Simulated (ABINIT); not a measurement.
## Input and output of a self-consistent single point for YCoC₂ (P1, 4 atoms in the cell) (ABINIT)

Computed with LDA (PW92), PAW (JTH v2.0 LDA PAW) (plane waves; ABINIT).

Input:

```
# YCoC2, JTH v2.0 LDA PAW
pp_dirpath "./"
pseudos "Y.LDA_PW-JTH.xml, Co.LDA_PW-JTH.xml, C.LDA_PW-JTH.xml"
acell 3*1.0 Angstrom
rprim
         3.5747600000    0.0000000000    0.0000000000
         0.0000000000    2.2388500000    2.9819550000
         0.0000000000   -2.2388500000    2.9819550000
natom 4
ntypat 3
znucl 39 27 6
typat 1 2 3 3
xred
         0.0072860000    0.9953390000    0.9957440000
         0.4947580000    0.6185230000    0.6055060000
         0.4986430000    0.4494560000    0.1556950000
         0.4993130000    0.1566720000    0.4630450000
ecut 30 Ha
pawecutdg 60 Ha
pawovlp -1
pawxcdev 0
occopt 3
tsmear 0.136 eV
nband 24
kptopt 1
ngkpt 6 6 6
nshiftk 1
shiftk 0 0 0
nstep 60
tolvrs 1.0e-12
prtwf 0
prtden 0
```

Log, with long lists cut:

```
 Symmetries : space group P1 (#  1); Bravais aP (primitive triclinic)

 -outvars: echo values of preprocessed input variables --------
            acell      1.8897261329E+00  1.8897261329E+00  1.8897261329E+00 Bohr
             ecut      3.00000000E+01 Hartree
              ixc       -1012
         kptrlatt        6    0    0      0    6    0      0    0    6
          kptrlen      4.05319043E+01
            natom           4
            nband          24
            ngfft          36      36      36
          ngfftdg          48      50      50
             nkpt         112
            nstep          60
             nsym           1
           ntypat           3
           occopt           3
        pawecutdg      6.00000000E+01 Hartree
          pawovlp     -1.0000000000E+00
         pawxcdev           0
            rprim      3.5747600000E+00  0.0000000000E+00  0.0000000000E+00
                       0.0000000000E+00  2.2388500000E+00  2.9819550000E+00
                       0.0000000000E+00 -2.2388500000E+00  2.9819550000E+00
          spgroup           1
           tolvrs      1.00000000E-12
           tsmear      4.99790825E-03 Hartree
            typat      1  2  3  3
           useylm           1
             xred      7.2860000000E-03  9.9533900000E-01  9.9574400000E-01
                       4.9475800000E-01  6.1852300000E-01  6.0550600000E-01
                       4.9864300000E-01  4.4945600000E-01  1.5569500000E-01
                       4.9931300000E-01  1.5667200000E-01  4.6304500000E-01
            znucl       39.00000   27.00000    6.00000

== DATASET  1 ==================================================================

 Real(R)+Recip(G) space primitive vectors, cartesian coordinates (Bohr,Bohr^-1):
 R(1)=  6.7553174  0.0000000  0.0000000  G(1)=  0.1480315  0.0000000  0.0000000
 R(2)=  0.0000000  4.2308134  5.6350783  G(2)=  0.0000000  0.1181806  0.0887299
 R(3)=  0.0000000 -4.2308134  5.6350783  G(3)=  0.0000000 -0.1181806  0.0887299
 Unit cell volume ucvol=  3.2210656E+02 bohr^3
 Angles (23,13,12)=  7.37983991E+01  9.00000000E+01  9.00000000E+01 degrees

 Coarse grid specifications (used for wave-functions):

 getcut: wavevector=  0.0000  0.0000  0.0000  ngfft=  36  36  36
         ecut(hartree)=     30.000   => boxcut(ratio)=   2.07205

 Fine grid specifications (used for densities):

 getcut: wavevector=  0.0000  0.0000  0.0000  ngfft=  48  50  50
         ecut(hartree)=     60.000   => boxcut(ratio)=   2.03495

   1.38154062E+03                                ecore*ucvol(ha*bohr**3)

_setup2: Arith. and geom. avg. npw (full set) are    2528.236    2528.223

--- !BeginCycle
solver: {iscf: 17, nstep: 60, nline: 4, wfoptalg: 10, }
tolerances: {tolvrs: 1.00E-12, }
...

     iter   Etot(hartree)      deltaE(h)  residm     nres2
 ETOT  1  -195.76267799701    -1.958E+02 6.716E+00 1.161E+02
 ETOT  2  -197.72318075291    -1.961E+00 1.559E-01 6.023E+02
 ETOT  3  -196.96857660933     7.546E-01 4.681E-01 7.294E+00
 ETOT  4  -196.99621881477    -2.764E-02 1.049E-01 9.195E+00
 ETOT  5  -196.99523388486     9.849E-04 3.369E-02 7.742E+00
 ETOT  6  -196.99162713565     3.607E-03 3.342E-02 2.333E+00
   [... 10 lines left out ...]
 ETOT 17  -196.99073081811     4.124E-10 2.278E-03 4.559E-09
 ETOT 18  -196.99073081812    -1.552E-11 2.205E-03 4.444E-10
 ETOT 19  -196.99073081812    -1.990E-13 1.466E-03 5.914E-11
 ETOT 20  -196.99073081812     2.274E-13 1.219E-03 4.392E-12
 ETOT 21  -196.99073081812     3.126E-13 7.773E-04 4.082E-13

 At SCF step   21       nres2   =  4.08E-13 < tolvrs=  1.00E-12 =>converged.

 Cartesian components of stress tensor (hartree/bohr^3)
  sigma(1 1)=  2.38911935E-04  sigma(3 2)= -2.37847769E-05
  sigma(2 2)=  1.49945557E-04  sigma(3 1)=  1.53207264E-06
  sigma(3 3)=  2.82771657E-04  sigma(2 1)= -1.12261900E-06

 ----iterations are completed or convergence reached----

 reduced coordinates (array xred) for    4 atoms
       0.007286000000      0.995339000000      0.995744000000
       0.494758000000      0.618523000000      0.605506000000
       0.498643000000      0.449456000000      0.155695000000
       0.499313000000      0.156672000000      0.463045000000
 cartesian forces (eV/Angstrom) at end:
    1     -0.20022547413495    -0.02599960742498     0.08018220664871
    2      0.19103172541317    -0.65331820014547     0.62864510636196
    3      0.01853552321775     1.71937355949358    -0.08455715828916
    4     -0.00934177449597    -1.04005575192313    -0.62427015472151
 frms,max,avg= 6.6714337E-01 1.7193736E+00   1.682E-03 -8.887E-04 -2.402E-04 e/A
 length scales=  1.889726132886  1.889726132886  1.889726132886 bohr
              =  1.000000000000  1.000000000000  1.000000000000 angstroms
 Fermi (or HOMO) energy (hartree) =   0.38965   Average Vxc (hartree)=  -0.44191
 Eigenvalues (hartree) for nkpt= 112  k points:
 kpt#   1, nband= 24, wtk=  0.00463, kpt=  0.0000  0.0000  0.0000 (reduced coord)
  -3.06547   -1.73861   -1.73483   -1.72376   -1.15540   -0.42122   -0.42107   -0.42031
  -0.18035    0.10369    0.15692    0.21287    0.25149    0.28386    0.33280    0.34075
   0.34314    0.38211    0.42974    0.45104    0.46699    0.53701    0.54737    0.55685
      occupation numbers for kpt#   1
   2.00000    2.00000    2.00000    2.00000    2.00000    2.00000    2.00000    2.00000
   2.00000    2.00000    2.00000    2.00000    2.00000    2.00000    1.99998    1.99989
   1.99982    1.63775    0.00066    0.00001    0.00000    0.00000    0.00000    0.00000
 prteigrs : prtvol=0 or 1, do not print more k-points.

--- !EnergyTerms
comment             : Components of total free energy in Hartree
kinetic             :  2.94294462031838E+01
hartree             :  5.79677994677252E+01
xc                  : -1.53614412740483E+01
Ewald energy        : -1.24924056727728E+02
psp_core            :  4.28907936141499E+00
local_psp           : -1.84892265441392E+02
spherical_terms     :  3.65043550498373E+01
internal            : -1.96987083361006E+02
'-kT*entropy'       : -3.64759667123206E-03
total_energy        : -1.96990730957678E+02
total_energy_eV     : -5.36039039695135E+03
...

-Cartesian components of stress tensor (GPa)         [Pressure= -6.5867E+00 GPa]
- sigma(1 1)=  7.02903061E+00  sigma(3 2)= -6.99772179E-01
- sigma(2 2)=  4.41154984E+00  sigma(3 1)=  4.50751258E-02
- sigma(3 3)=  8.31942797E+00  sigma(2 1)= -3.30285857E-02

 Calculation completed.
```

The run converged in 21 iterations.

The starting cell comes from a database of computed structures (which also holds hypothetical and non-ambient phases and stackings), without a prior relaxation at this level. Its atoms were displaced at random from the sites of space group no. 38. Spin polarisation is off. With a pressure of about -7 GPa the cell is away from its equilibrium volume at this level. Forces in this geometry exceed 1 eV/Å.

Cost on one core of a shared machine: roughly 10 min.
